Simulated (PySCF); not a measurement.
Gas-phase reaction: 2 N + 6 Cl + Si₂H₆ = 2 SiCl₃NH₂ + H₂

Energies from PySCF, thermal terms from the rigid-rotor harmonic-oscillator model, ideal gas at 1 bar. † marks an energy on the PBE0/def2-TZVP geometry and frequencies. CCSD(T) freezes the core. Open shells (unrestricted): N (multiplicity 4), Cl (multiplicity 2, electronic degeneracy 6); the rest are closed-shell singlets. Spin-orbit splitting is ignored; it lowers the true energy and changes the entropy of Cl. SiCl₃NH₂: computed as isolated molecules; such fragments, hydroxides, amides, oligomers or adducts are transient or little studied in the gas. CCSD(T) isn't extrapolated to the basis-set limit; its ΔH°(298 K) is -2566.1 kJ in def2-SVP and -2804.7 kJ in def2-TZVPP. The harmonic model lacks anharmonicity and excited electronic states, which grow with temperature; levels with a mode under 35 cm⁻¹ are left out. Internal rotation in Si₂H₆, SiCl₃NH₂ is treated as a harmonic vibration of one conformer, which makes the entropy rough.

ΔH° and ΔS° at 298 K: CCSD(T)/def2-SVP† -2566 kJ, -740 J/K; CCSD(T)/def2-TZVPP† -2805 kJ, -740 J/K; HF/def2-TZVP† -1920 kJ, -740 J/K.

Question: With the heat capacities included, give log10 K (1 bar) at 500, 1600, 1800, 2000, 2500 K from CCSD(T)/def2-SVP†, CCSD(T)/def2-TZVPP†, HF/def2-TZVP†.

Answer: 
```csv
T (K),CCSD(T)/def2-SVP†,CCSD(T)/def2-TZVPP†,HF/def2-TZVP†
500,229.4,254.3,161.9
1600,44.8,52.6,23.7
1800,35.5,42.4,16.7
2000,28.0,34.2,11.1
2500,14.5,19.5,1.0
```
